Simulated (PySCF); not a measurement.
Gas-phase reaction: 2 CH3SiH3 + 2 F2 + C2H4 → 2 vinylsilane + 4 HF

Method: PySCF energies (xtb for GFN2) plus ideal-gas RRHO corrections (1 bar). † marks an energy on the PBE0/def2-TZVP geometry and frequencies; other levels use their own. All species are closed-shell singlets. The harmonic model lacks anharmonicity and excited electronic states, which grow with temperature; levels with a mode under 35 cm⁻¹ are left out. Internal rotation in CH3SiH3, vinylsilane is treated as a harmonic vibration of one conformer, which makes the entropy rough.

```csv
level,"ΔE electronic, kJ","ΔH°(298 K), kJ","ΔS°(298 K), J/K","ΔG°(2000 K), kJ"
BLYP/def2-TZVP†,-788,-795,134,-1092
GFN2-xTB,-481,-495,139,-803
r2SCAN/def2-TZVP†,-818,-824,134,-1122
LDA/def2-TZVP†,-813,-819,134,-1116
ωB97M-V/def2-TZVP†,-842,-849,134,-1146
ωB97X-V/def2-TZVP†,-822,-828,134,-1125
```
ΔH° is lowest at ωB97M-V/def2-TZVP† and highest at GFN2-xTB. No reference value is set beside these.
